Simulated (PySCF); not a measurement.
C₂H₂, SMILES [C]=C (connectivity only; charge and spin as stated), neutral, multiplicity 1. Geometry optimised at PBE0-D3(BJ)/def2-TZVPD. The isomer is the one that the SMILES or the coordinates give; other isomers of the formula were not compared.

TDA-LC-ωPBE/def2-TZVPD (PySCF 2.14.0) puts the lowest singlet excitations at 3.49, 4.05, 7.35, 8.12, 8.53, 9.15 eV and the lowest triplet (TDA) at 1.83 eV.

What are the lowest singlet roots from EOM-CCSD/aug-cc-pVDZ (PySCF)? (The exact figures need the calculation; the answer reports its results.)

3.58, 4.08, 7.26, 8.00, 8.06, 8.25 eV; triplets 1.98, 3.12, 5.39 eV. S1 differs by 0.08 eV (second minus first; roots are paired by order, and the bases may differ).
